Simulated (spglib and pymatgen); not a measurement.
Total pair distribution g(r) of the ideal crystal, all pairs weighted alike, broadened by a Gaussian of σ = 0.08 Å:

(r (Å), g(r)): (2.6, 0.00); (2.7, 0.12); (2.8, 1.22); (2.9, 2.53); (3.0, 1.23); (3.1, 1.51); (3.2, 3.90); (3.3, 3.20); (3.4, 0.97); (3.5, 1.26); (3.6, 2.50); (3.7, 2.04); (3.8, 0.82); (3.9, 0.50); (4.0, 0.18); (4.1, 0.01); (4.2, 0.00); (4.3, 0.00); (4.4, 0.03); (4.5, 0.23); (4.6, 0.40); (4.7, 1.10); (4.8, 3.44); (4.9, 3.49); (5.0, 0.98); (5.1, 0.07); (5.2, 0.00); (5.3, 0.00); (5.4, 0.00); (5.5, 0.05); (5.6, 0.43); (5.7, 1.08); (5.8, 2.21); (5.9, 2.17); (6.0, 1.43)

Question: To which candidate does the pair distribution belong?
A. CeCuPb, P6₃mc (No. 186), a = b = 4.6615 Å, c = 7.7673 Å, α = β = 90.00°, γ = 120.00°
B. CeAgSn, P6₃mc (No. 186), a = b = 4.7988 Å, c = 7.7704 Å, α = β = 90.00°, γ = 120.00°
C. CeAgPb, P6₃mc (No. 186), a = b = 4.8840 Å, c = 7.7832 Å, α = β = 90.00°, γ = 120.00°

Answer: C, CeAgPb, P6₃mc (No. 186), a = b = 4.8840 Å, c = 7.7832 Å, α = β = 90.00°, γ = 120.00°

Other candidates: CeCuPb, DFT-relaxed, Materials Project mp-1096897; CeAgSn, DFT-relaxed, Materials Project mp-31420.

The structure is the DFT-relaxed one (GGA, GGA+U or r2SCAN) of Materials Project entry mp-13407. By spglib and pymatgen, symprec 0.01 Å.
